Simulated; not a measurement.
## Several settings converged on BaF2 (I4mm, 3 atoms in the cell)

```
BaF2
1.0
    0.00000     3.09070     3.09070
    3.09070     0.00000     3.09070
    3.09070     3.09070     0.00000
Ba F
1 2
Direct
  0.00809   0.00809   0.99191
  0.25000   0.25000   0.25000
  0.75000   0.75000   0.75000
```

Base method: PBE (plane waves, PAW).

Base settings: basis.ecutwfc = 420 eV; kpoints.mp_grid.grid = 7 7 7; hamiltonian.xc = pbe; hamiltonian.pseudopotentials = {kind: paw} (the program's default PAW files); scf.occupations.method = fermi_dirac; scf.occupations.width = 0.01 eV.

The count of work is k-points × plane waves × bands × iterations; it is no time. 

**The cutoff for other potential files**

Level: DFT, PBE, plane waves, harder PAW files (source: dft).

In this ladder: hamiltonian.pseudopotentials = {kind: paw, source: dft}.

The second cell is the first with its lattice scaled by 0.98.

The mesh stays at the base's, so the ladder's end is converged at best in this setting alone.

The first pressure column holds the program's estimate of the finite-basis (Pulay) stress, which hides part of the cutoff error; the other is without it.

Only quantities that move along the ladder and can be compared are tabulated.

| basis.ecutwfc | free energy less the last step's (meV/atom) | energy of the compressed cell less the first (meV/atom) | pressure (GPa) | pressure without the Pulay estimate (GPa) | gap on the mesh (eV) | count of work / last |
|---|---|---|---|---|---|---|
| 470 eV | 2123.21 | 40.06 | 1.98 | -63.93 | 6.773 | 0.12 |
| 580 eV | 530.08 | 27.25 | 1.92 | -20.20 | 6.840 | 0.13 |
| 735 eV | 56.92 | 28.36 | 1.85 | -1.71 | 6.882 | 0.18 |
| 890 eV | 3.53 | 28.40 | 1.86 | 1.52 | 6.885 | 0.27 |
| 1050 eV | 0.21 | 28.38 | 1.87 | 1.86 | 6.885 | 0.35 |
| 1260 eV | 0.12 | 28.38 | 1.87 | 1.87 | 6.885 | 0.46 |
| 1575 eV | 0.07 | 28.38 | 1.87 | 1.87 | 6.885 | 0.65 |
| 2100 eV | 0.00 | 28.38 | 1.87 | 1.87 | 6.885 | 1.0 |

Coarsest basis.ecutwfc that holds the energy of the compressed cell less the first within 1 meV/atom of the last step, with all finer ones: 735 eV, at 0.18 of the last step's count of work; the step before is off by 1.1 meV/atom.

Coarsest basis.ecutwfc that holds the pressure without the Pulay estimate within 1 GPa of the last step, with all finer ones: 890 eV, at 0.27 of the last step's count of work; the step before is off by 3.6 GPa.

The energy difference between the two cells stays within 1 meV/atom of the last step's from 735 eV on, the total only from 1050 eV on: much of the error is common to both cells and cancels.

At the lowest cutoff the pressure without the Pulay estimate lies 65.8 GPa under the last step's, the usual sign of Pulay stress in an incomplete plane-wave basis.

**The density cutoff**

The second cell is the first with its lattice scaled by 0.98.

The mesh stays at the base's, so the ladder's end is converged at best in this setting alone.

Only quantities that move along the ladder and can be compared are tabulated.

| basis.ecutrho_ratio | free energy less the last step's (meV/atom) | energy of the compressed cell less the first (meV/atom) | pressure (GPa) | gap on the mesh (eV) |
|---|---|---|---|---|
| 2 | -6.01 | 29.55 | 2.44 | 6.824 |
| 3 | 0.16 | 28.54 | 1.87 | 6.890 |
| 4 | 0.01 | 28.54 | 1.88 | 6.890 |
| 5 | 0.01 | 28.54 | 1.88 | 6.890 |
| 6 | 0.01 | 28.54 | 1.88 | 6.890 |
| 8 | 0.00 | 28.54 | 1.88 | 6.890 |
| 10 | 0.00 | 28.54 | 1.88 | 6.890 |
| 12 | 0.00 | 28.54 | 1.88 | 6.890 |
| 16 | 0.00 | 28.54 | 1.88 | 6.890 |

Coarsest basis.ecutrho_ratio that holds the gap on the mesh within 0.02 eV of the last step, with all finer ones: 3; the step before is off by 0.066 eV.

Coarsest basis.ecutrho_ratio that holds the free energy within 2 meV/atom of the last step, with all finer ones: 3; the step before is off by 6.0 meV/atom.

Coarsest basis.ecutrho_ratio that holds the pressure within 0.05 GPa of the last step, with all finer ones: 3; the step before is off by 0.55 GPa.

On the base run: the starting cell has typed, rounded lattice constants, without a prior relaxation at this level. Its lattice was rescaled by up to half a per cent. One atom was moved a little off its site on purpose.

Keys are those of the program.
